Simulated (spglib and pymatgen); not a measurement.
TmAu2: one structure

```cif
data_Au4Tm2
_chemical_formula_sum 'Tm2 Au4'
_space_group_name_H-M_alt 'I4/mmm'
_space_group_IT_number 139
_space_group_name_Hall '-I 4 2'
_cell_length_a 3.66930
_cell_length_b 3.66930
_cell_length_c 8.93965
_cell_angle_alpha 90.000
_cell_angle_beta 90.000
_cell_angle_gamma 90.000
loop_
_atom_site_label
_atom_site_type_symbol
_atom_site_symmetry_multiplicity
_atom_site_Wyckoff_symbol
_atom_site_fract_x
_atom_site_fract_y
_atom_site_fract_z
_atom_site_occupancy
Tm1 Tm 2 a 0.00000 0.00000 0.00000 1
Au1 Au 4 e 0.00000 0.00000 0.33537 1
```

Question: List the strongest reflections for neutron radiation (λ = 1.5401 Å).

Answer: Simulated powder pattern, neutron, λ = 1.5401 Å (kinematic, ideal powder, no thermal factors, coherent scattering alone; the 30 strongest lines at most, above 1 %, up to 2θ = 90°):

```csv
2θ (°),d (Å),I/Imax (%),hkl
34.53,2.595,62,(110)
38.89,2.313,100,(103)
49.63,1.835,33,(200)
62.24,1.490,11,(006)
64.78,1.437,86,(213)
72.82,1.297,18,(220)
73.17,1.292,37,(116)
83.16,1.160,32,(310)
83.49,1.157,31,(206)
85.77,1.131,31,(303)
```

Coordinates from mp-560 of the Materials Project (computed, not measured). By spglib and pymatgen, symprec 0.01 Å.
